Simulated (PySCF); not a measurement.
Gas-phase reaction: AlH3.NH3 + 5 Al ⇌ 6 AlH + N

Computed with PySCF and rigid-rotor harmonic-oscillator thermochemistry at 1 bar. † marks an energy on the PBE0/def2-TZVP geometry and frequencies; other levels use their own. MP2 freezes the core. 6-31G* has spherical d functions here. Open shells (unrestricted): Al (multiplicity 2), N (multiplicity 4); the rest are closed-shell singlets. Spin-orbit splitting is ignored; it lowers the true energy and changes the entropy of Al. Adducts (AlH3.NH3) have no counterpoise correction, and HF, PBE, BLYP, B3LYP and PBE0 lack dispersion. AlH3.NH3: computed as isolated molecules; such fragments, hydroxides, amides, oligomers or adducts are transient or little studied in the gas. MP2 isn't extrapolated to the basis-set limit.

ωB97M-V/def2-TZVP† gives ΔH°(298 K) = 298 kJ.

Q: What do MP2/def2-SVP†, BLYP/def2-TZVP†, HF/6-31G* give?

A: MP2/def2-SVP†: 365 kJ; BLYP/def2-TZVP†: 335 kJ; HF/6-31G*: 224 kJ. For scale, ΔH°(298 K) is 298 kJ at this level, 347 kJ at ωB97X-V/def2-TZVP†, and runs from 64 to 465 kJ over the 20 levels computed.
